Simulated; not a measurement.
## Functionals side by side, with their cost (level): SiS2 (P2_1/c, 12 atoms in the cell)

Cell: a = 6.3006 Å, b = 7.7943 Å, c = 5.7667 Å, α = 90.00°, β = 104.07°, γ = 90.00°.

Program: an electronic-structure code, default PAW files made with PBE; each row names its functional.

Base settings: basis.ecutwfc = 420 eV; kpoints.mp_grid.grid = 2 2 3; hamiltonian.xc = pbe0; hamiltonian.pseudopotentials = {kind: paw} (the program's default PAW files); scf.occupations.method = gaussian; scf.occupations.width = 0.05 eV.

Differences are taken from PBE0, a reference of convenience: it is no measurement, and no ranking of the functionals follows.

Core times come from one kind of shared machine and are given to one figure; runs under 30 s give none.

The starting cell comes from a database of computed structures (which also holds hypothetical and non-ambient phases and stackings), without a prior relaxation at this level. Its lattice was rescaled by a random factor within 2.5 % of one. In the base run, with a pressure of about 5 GPa the cell is away from its equilibrium volume at this level.

```
level   gap on the mesh less reference (eV)  largest difference in the force on any atom (eV/Å)  core time / reference (rough)
------  -----------------------------------  --------------------------------------------------  -----------------------------
PBEsol                               -1.895                                               0.307                              –
HSE06                                -0.734                                               0.017                            0.7
PBE0                                  0.000                                               0.000                              1
```

PBEsol ran in under 30 s, against roughly 200 s for PBE0.

Keys are those of the program.
